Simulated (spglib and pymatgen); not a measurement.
InPd$_{2}$ structure problem

Space group Pnma (No. 62); a = 5.6864 Å, b = 4.2206 Å, c = 8.3061 Å, α = β = γ = 90.00°

```tsv
atom	site	symmetry	x	y	z
In	4c	.m.	0.1754	0.7500	0.4005
Pd	4c	.m.	0.4284	0.2500	0.2310
Pd	4c	.m.	0.1553	0.7500	0.0727
```

Task: List the strongest reflections for Cu Kα radiation (λ = 1.54184 Å).

Result: Simulated powder pattern, Cu Kα, λ = 1.54184 Å (kinematic, ideal powder, no thermal factors, no anomalous dispersion; the 30 strongest lines at most, above 1 %, up to 2θ = 90°):

```tsv
2θ (°)	I/Imax (%)	hkl
36.08	4.7	(103)
38.17	81	(210)
38.37	13	(202)
38.90	100	(013)
39.74	29	(211)
42.14	6.7	(113)
42.85	41	(020)
45.74	44	(203)
54.74	5.5	(204)
57.23	2.3	(123)
58.86	6.9	(222)
64.47	30	(223)
65.68	1.9	(400)
66.76	7.7	(401)
67.68	6.9	(006)
69.18	2.5	(215)
69.94	2.7	(106)+(402)
71.92	4.7	(224)
73.97	13	(412)+(116)
75.38	10	(230)
75.85	13	(033)
76.40	3.9	(231)
79.04	4.0	(413)
80.11	1.9	(315)
80.44	12	(216)
81.67	2.0	(420)
82.66	8.4	(421)
83.52	7.7	(026)
85.64	3.2	(126)+(422)
86.02	7.6	(414)
```

Coordinates from mp-22646 of the Materials Project (computed, not measured). Analysis: spglib and pymatgen, 0.01 Å.
